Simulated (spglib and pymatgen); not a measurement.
```
CELL_PARAMETERS angstrom
      7.27416     0.00000     0.00000
      0.00000    13.21869     0.00000
      0.00000     0.00000     6.62261
ATOMIC_POSITIONS crystal
  Rb 0.00000 0.00000 0.55532
  Rb 0.50000 0.50000 0.44468
  Rb 0.50000 0.74256 0.82918
  Rb 0.50000 0.25744 0.82918
  Rb 0.00000 0.75744 0.17082
  Rb 0.00000 0.24256 0.17082
  Sn 0.50000 0.88248 0.33119
  Sn 0.50000 0.11752 0.33119
  Sn 0.00000 0.61752 0.66881
  Sn 0.00000 0.38248 0.66881
  Sn 0.28605 0.00000 0.03674
  Sn 0.71395 0.00000 0.03674
  Sn 0.78605 0.50000 0.96326
  Sn 0.21395 0.50000 0.96326
  Au 0.50000 0.00000 0.68324
  Au 0.00000 0.50000 0.31676
```

Write the same structure as an XYZ file.


```xyz
16
Lattice="7.2742 0.0000 0.0000 0.0000 13.2187 0.0000 0.0000 0.0000 6.6226" Properties=species:S:1:pos:R:3 pbc="T T T"
Rb     0.0000     0.0000     3.6777
Rb     3.6371     6.6093     2.9449
Rb     3.6371     9.8157     5.4913
Rb     3.6371     3.4030     5.4913
Rb     0.0000    10.0124     1.1313
Rb     0.0000     3.2063     1.1313
Sn     3.6371    11.6652     2.1933
Sn     3.6371     1.5535     2.1933
Sn     0.0000     8.1628     4.4293
Sn     0.0000     5.0559     4.4293
Sn     2.0808     0.0000     0.2433
Sn     5.1934     0.0000     0.2433
Sn     5.7179     6.6093     6.3793
Sn     1.5563     6.6093     6.3793
Au     3.6371     0.0000     4.5248
Au     0.0000     6.6093     2.0978
```

Coordinates from mp-17401 of the Materials Project (computed, not measured). By spglib and pymatgen, symprec 0.01 Å.
